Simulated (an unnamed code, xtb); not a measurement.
One start, two levels: [GeH3(tBu)]+, start shape: trigonal monopyramidal, H at the apex.

```xyz
17

Ge    -1.6132     0.9075    -0.2700
C      0.0884    -0.1290    -0.0478
C      1.0001     0.6071     0.9283
C      0.7823    -0.2593    -1.3993
C     -0.2335    -1.5145     0.5024
H     -2.8045     0.5803     0.5749
H     -1.6924     2.0122    -1.2840
H     -1.1500     1.8893     0.7634
H      1.9382     0.0642     1.0609
H      1.2336     1.6049     0.5587
H      0.5212     0.7025     1.9022
H      1.0239     0.7240    -1.8026
H      0.1398    -0.7749    -2.1142
H      1.7089    -0.8253    -1.3022
H     -0.8705    -2.0679    -0.1892
H     -0.7539    -1.4339     1.4595
H      0.6816    -2.0871     0.6590
```
Charge +1, spin multiplicity 2.

With GFN2-xTB in xtb 6.7.1 the first stationary point (minimum) lies 29.0 kcal/mol below the start; the intended bonds are there, in a shape that is four-coordinate with largest angles of 115° and 115°; point group C3v.

### Question
What does PBE0/def2-TZVP, unrestricted (unnamed code) give from the same start?

### Answer
The same connectivity: the first stationary point (minimum) lies 45.7 kcal/mol below the start; the intended bonds are there, in a shape that is four-coordinate with largest angles of 117° and 117°; point group C3v.
Distances (Å): Ge1–C2 2.301, Ge1–H6 1.524, Ge1–H7 1.524, Ge1–H8 1.524, C2–C3 1.493, C2–C4 1.493, C2–C5 1.493, C3–H9 1.103, C3–H10 1.091, C3–H11 1.091, C4–H12 1.091, C4–H13 1.091, C4–H14 1.103, C5–H15 1.091 (the first ones only); angles (°): C2–Ge1–H6 100.1, C2–Ge1–H7 100.1, C2–Ge1–H8 100.1, H6–Ge1–H7 117.0, H6–Ge1–H8 117.0, H7–Ge1–H8 117.0, Ge1–C2–C3 99.9, Ge1–C2–C4 99.9, Ge1–C2–C5 99.9, C3–C2–C4 117.1, C3–C2–C5 117.1, C4–C2–C5 117.1, C2–C3–H9 106.6, C2–C3–H10 113.4 (the first ones only). GFN2-xTB: This xTB method has no spin polarisation; the multiplicity only sets the occupations.
PBE0: <S²> = 0.75. Bonds are judged by distance (1.2 times the sum of covalent radii, 1.32 for bridging hydrogen, 1.5 where pieces are held stiffly; atoms across a flat four-ring of two O, N, S or halogen bridges, and doubly bridged s-block atoms, are not joined).
